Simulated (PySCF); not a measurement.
Gas-phase reaction: GaH2Cl + N2H2 + GaCl + 2 Cl → 2 GaCl2NH2

Energies from PySCF, thermal terms from the rigid-rotor harmonic-oscillator model, ideal gas at 1 bar. † marks an energy on the PBE0/def2-TZVP geometry and frequencies; other levels use their own. MP2 freezes the core. Open shells (unrestricted): Cl (multiplicity 2, electronic degeneracy 6); the rest are closed-shell singlets. Spin-orbit splitting is ignored; it lowers the true energy and changes the entropy of Cl. B3LYP is the form with VWN-RPA correlation. Ga: all electrons, no relativistic terms. GaH2Cl, GaCl2NH2: computed as isolated molecules; such fragments, hydroxides, amides, oligomers or adducts are transient or little studied in the gas. MP2 isn't extrapolated to the basis-set limit; its ΔH°(298 K) is -1002.2 kJ in def2-SVP and -1062.4 kJ in def2-TZVPP. The harmonic model lacks anharmonicity and excited electronic states, which grow with temperature; levels with a mode under 35 cm⁻¹ are left out. Soft modes under 120 cm⁻¹ make the harmonic entropy rough for GaCl2NH2. Warning, point group unlike the PBE0 one: GaCl2NH2 (PBE/def2-SVP).

ΔH° and ΔS° at 298 K: B3LYP/def2-TZVP† -909 kJ, -362 J/K; MP2/def2-TZVPP† -1062 kJ, -362 J/K; PBE/def2-SVP -959 kJ, -367 J/K; PBE0/def2-SVP† -981 kJ, -362 J/K; ωB97M-V/def2-TZVP† -984 kJ, -362 J/K; ωB97X-V/def2-TZVP† -996 kJ, -362 J/K.

With the heat capacities included, give log10 K (1 bar) at 600, 1200, 1400, 1800, 2500 K from B3LYP/def2-TZVP†, MP2/def2-TZVPP†, PBE/def2-SVP, PBE0/def2-SVP†, ωB97M-V/def2-TZVP†, ωB97X-V/def2-TZVP†.


| T (K) | B3LYP/def2-TZVP† | MP2/def2-TZVPP† | PBE/def2-SVP | PBE0/def2-SVP† | ωB97M-V/def2-TZVP† | ωB97X-V/def2-TZVP† |
|---|---|---|---|---|---|---|
| 600 | 60.4 | 73.8 | 64.5 | 66.7 | 66.9 | 68.0 |
| 1200 | 21.3 | 28.0 | 23.2 | 24.5 | 24.6 | 25.1 |
| 1400 | 15.8 | 21.5 | 17.4 | 18.5 | 18.5 | 19.0 |
| 1800 | 8.4 | 12.9 | 9.6 | 10.5 | 10.6 | 10.9 |
| 2500 | 1.3 | 4.5 | 2.0 | 2.8 | 2.8 | 3.1 |
